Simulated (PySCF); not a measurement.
Gas-phase reaction: SnH₄ + 3 F + 3 SnF₃ → 4 SnHF₃

Computed with PySCF and rigid-rotor harmonic-oscillator thermochemistry at 1 bar. † marks an energy on the PBE0/def2-TZVP geometry and frequencies. MP2 and CCSD(T) freeze the core. Open shells (unrestricted): F (multiplicity 2, electronic degeneracy 6), SnF₃ (multiplicity 2); the rest are closed-shell singlets. Spin-orbit splitting is ignored; it lowers the true energy and changes the entropy of F. Sn: scalar-relativistic def2 core potential, no spin-orbit coupling. SnF₃, SnHF₃: computed as isolated molecules; such fragments, hydroxides, amides, oligomers or adducts are transient or little studied in the gas. MP2 isn't extrapolated to the basis-set limit; its ΔH°(298 K) is -1430.5 kJ in def2-SVP and -1512.5 kJ in def2-TZVPP. CCSD(T) isn't extrapolated to the basis-set limit; its ΔH°(298 K) is -1339.5 kJ in def2-SVP and -1422.0 kJ in def2-TZVPP. The harmonic model lacks anharmonicity and excited electronic states, which grow with temperature; levels with a mode under 35 cm⁻¹ are left out.

ΔH° and ΔS° at 298 K: BLYP/def2-TZVP† -1365 kJ, -408 J/K; CCSD(T)/def2-SVP† -1339 kJ, -408 J/K; M06-2X/def2-TZVP† -1450 kJ, -408 J/K; MP2/def2-SVP† -1430 kJ, -408 J/K; MP2/def2-TZVPP† -1513 kJ, -408 J/K; PBE0/def2-QZVP† -1388 kJ, -408 J/K.

Problem. With the heat capacities included, give log10 K (1 bar) at 500, 1200, 1600, 1800, 2000 K from BLYP/def2-TZVP†, CCSD(T)/def2-SVP†, M06-2X/def2-TZVP†, MP2/def2-SVP†, MP2/def2-TZVPP†, PBE0/def2-QZVP†.

Solution. 
```json
[
 {"T (K)": "500", "BLYP/def2-TZVP†": "121.2", "CCSD(T)/def2-SVP†": "118.6", "M06-2X/def2-TZVP†": "130.1", "MP2/def2-SVP†": "128.1", "MP2/def2-TZVPP†": "136.7", "PBE0/def2-QZVP†": "123.7"},
 {"T (K)": "1200", "BLYP/def2-TZVP†": "38.2", "CCSD(T)/def2-SVP†": "37.1", "M06-2X/def2-TZVP†": "41.8", "MP2/def2-SVP†": "41.0", "MP2/def2-TZVPP†": "44.6", "PBE0/def2-QZVP†": "39.2"},
 {"T (K)": "1600", "BLYP/def2-TZVP†": "23.4", "CCSD(T)/def2-SVP†": "22.6", "M06-2X/def2-TZVP†": "26.2", "MP2/def2-SVP†": "25.5", "MP2/def2-TZVPP†": "28.2", "PBE0/def2-QZVP†": "24.2"},
 {"T (K)": "1800", "BLYP/def2-TZVP†": "18.5", "CCSD(T)/def2-SVP†": "17.7", "M06-2X/def2-TZVP†": "20.9", "MP2/def2-SVP†": "20.4", "MP2/def2-TZVPP†": "22.8", "PBE0/def2-QZVP†": "19.2"},
 {"T (K)": "2000", "BLYP/def2-TZVP†": "14.6", "CCSD(T)/def2-SVP†": "13.9", "M06-2X/def2-TZVP†": "16.8", "MP2/def2-SVP†": "16.3", "MP2/def2-TZVPP†": "18.4", "PBE0/def2-QZVP†": "15.2"}
]
```
